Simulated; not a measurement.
Trial structure: AlH3(NMe3), reference geometry (rough xTB geometry).

```xyz
17

Al     0.8870     1.2406     1.1241
H      2.3710     0.8192     0.8118
H      0.3490     2.5771     0.4840
H      0.2799     0.7856     2.5034
C      0.3268     0.1796    -1.4543
N     -0.0736    -0.0999    -0.0864
C     -1.5064     0.0749     0.0753
C      0.3293    -1.4392     0.3037
H     -0.1201    -0.5260    -2.1634
H      1.4131     0.1242    -1.5207
H      0.0242     1.1943    -1.7100
H     -1.7742    -0.1338     1.1104
H     -2.0753    -0.5843    -0.5892
H     -1.7599     1.1135    -0.1365
H     -0.1733    -2.2082    -0.2930
H      1.4082    -1.5326     0.1827
H      0.0943    -1.5850     1.3582
```
Charge 0, spin multiplicity 1.

Method: B3LYP (VWN5)/def2-TZVP, restricted as run.

After 8 energy evaluations the energy has fallen by 7.05 kJ/mol and the intended bonds are there, in a shape that is four-coordinate with largest angles of 117° and 117°. The end point (C3v): minimum.

Final distances Al1–H2 1.600 Å, Al1–H3 1.600 Å, Al1–H4 1.600 Å, Al1–N6 2.082 Å; angles at Al1 100, 100, 100, 117, 117, 117°.

Bonds are judged by distance (1.2 times the sum of covalent radii, 1.32 for bridging hydrogen, 1.5 where pieces are held stiffly; atoms across a flat four-ring of two O, N, S or halogen bridges, and doubly bridged s-block atoms, are not joined).

The first relaxation and Hessian took very roughly 16 core-minutes.
